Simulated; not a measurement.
# VO: electronic free energy of the static lattice less the lowest against volume, fitted and tested on a withheld row

System: VO, 2 V and 2 O in the cell, space group R-3m. From the study “VO: exchange against strain, a fit and a prediction”.

Method: PBEsol with U = 3.2 eV on V d; plane-wave spin-polarised DFT, collinear, PAW, exchange couplings from one run's states; PAW set soft_1. Settings shared by all rows: cutoff 420 eV, 10×10×10 k-mesh, Fermi-Dirac occupations, smearing width 0.05 eV, search for lower states off, 10×10×10 mesh for the sums, bands up to c38, PAW set soft 1, starting moments 2.2 -2.2 0 0 μB.

Each row is one run; the cell is scaled evenly and the fractional positions agree within 0.0002.

The table, with one value held back (times on 4 threads of Arm Neoverse V1, shared host):

```csv
volume (Å³/atom),electronic free energy of the static lattice less the lowest (meV/atom),time
9.373,31.0,6.5 min
9.9711,0.0,6 min
10.594,13.1,5.9 min
11.243,?,7.1 min
11.917,140.0,7.9 min
```

Fit the rows given and predict the electronic free energy of the static lattice less the lowest at volume = 11.243 Å³/atom.

**Law.** Energy against volume follows the Birch–Murnaghan form, which is a polynomial in the Eulerian strain: second order (which fixes B′ at 4), a parabola in t = (V/10.594)^(−2/3) − 1. In symbols, E = c0 + c1 t + c2 t², with electronic free energy of the static lattice less the lowest in meV/atom.

**Fit.** Least squares on 4 rows gives c0 = 12.889, c1 = -793.433 and c2 = 11818.

```csv
volume (Å³/atom),t,computed,fit,computed − fit
9.373,0.085061,31.0,30.91,0.09
9.9711,0.041225,0.0,0.26,-0.26
10.594,0,13.1,12.89,0.21
11.917,-0.075454,140.0,140.04,-0.04
```

The slope vanishes at t = 0.03357, so the minimum lies at V = 10.594 × (1 + t)^(−3/2) = 10.08 Å³/atom. There B = V d²E/dV² = (4/9)(1 + t)² (d²E/dt²) / V = 178 GPa.

Shape and fractional positions are held, so this modulus can lie above that of a cell free to relax.

**Prediction.** At volume = 11.243 Å³/atom, t = -0.038863, so the law predicts 61.57 meV/atom. The computed value is 62.0 meV/atom, 0.43 above the prediction. The row lies between fitted rows, so this is an interpolation.

[Logs and program files are shortened in this print: banners, set-up blocks, solver, clock and traceback lines can be left out without a mark of their own.]

[Logs are printed without paths, hosts, clocks, repeated set-up lines and the standing remarks that a program may print on its own settings, such as how far it seeks lower states.]

[Hosts, paths, dates, database ids (printed as entryN), source tags and the programs' standing remarks are cut or masked in the printed files.]

[Where a cell is said to come from a database of computed structures, the database is the Materials Project.]
